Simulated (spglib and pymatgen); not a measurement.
MnSbS2Cl structure problem

Consider the following.

```yaml
crystal:
  lattice:
    - [9.57198, 0.00000, 0.00000]
    - [0.00000, 3.82151, 0.00000]
    - [0.00000, 0.00000, 12.36707]
  atoms:
    - { symbol: Mn, position: [0.99620, 0.25000, 0.26384] }
    - { symbol: Mn, position: [0.00380, 0.75000, 0.73616] }
    - { symbol: Mn, position: [0.50380, 0.75000, 0.76384] }
    - { symbol: Mn, position: [0.49620, 0.25000, 0.23616] }
    - { symbol: Sb, position: [0.31131, 0.75000, 0.46337] }
    - { symbol: Sb, position: [0.68869, 0.25000, 0.53663] }
    - { symbol: Sb, position: [0.18869, 0.25000, 0.96337] }
    - { symbol: Sb, position: [0.81131, 0.75000, 0.03663] }
    - { symbol: S, position: [0.75378, 0.25000, 0.17551] }
    - { symbol: S, position: [0.24622, 0.75000, 0.82449] }
    - { symbol: S, position: [0.74622, 0.75000, 0.67551] }
    - { symbol: S, position: [0.25378, 0.25000, 0.32449] }
    - { symbol: S, position: [0.55051, 0.75000, 0.38229] }
    - { symbol: S, position: [0.44949, 0.25000, 0.61771] }
    - { symbol: S, position: [0.94949, 0.25000, 0.88229] }
    - { symbol: S, position: [0.05051, 0.75000, 0.11771] }
    - { symbol: Cl, position: [0.43584, 0.75000, 0.11418] }
    - { symbol: Cl, position: [0.56416, 0.25000, 0.88582] }
    - { symbol: Cl, position: [0.06416, 0.25000, 0.61418] }
    - { symbol: Cl, position: [0.93584, 0.75000, 0.38582] }
```

### Question
Determine the space group and list the independent atoms.

### Answer
Orthorhombic, point group mmm, Pearson symbol oP20; the primitive cell holds 20 atoms. Sites, in one of the equivalent choices of origin:

Space group Pnma (No. 62); a = 9.572 Å, b = 3.822 Å, c = 12.367 Å, α = β = γ = 90.00°

```json
[
 {"atom": "Mn", "site": "4c", "symmetry": ".m.", "x": "0.4962", "y": "0.2500", "z": "0.2362"},
 {"atom": "Sb", "site": "4c", "symmetry": ".m.", "x": "0.1887", "y": "0.2500", "z": "0.9634"},
 {"atom": "S", "site": "4c", "symmetry": ".m.", "x": "0.2538", "y": "0.2500", "z": "0.3245"},
 {"atom": "S", "site": "4c", "symmetry": ".m.", "x": "0.0505", "y": "0.7500", "z": "0.1177"},
 {"atom": "Cl", "site": "4c", "symmetry": ".m.", "x": "0.0642", "y": "0.2500", "z": "0.6142"}
]
```

The structure is the DFT-relaxed one (GGA, GGA+U or r2SCAN) of Materials Project entry mp-555844. (spglib and pymatgen; tolerance 0.01 Å.)
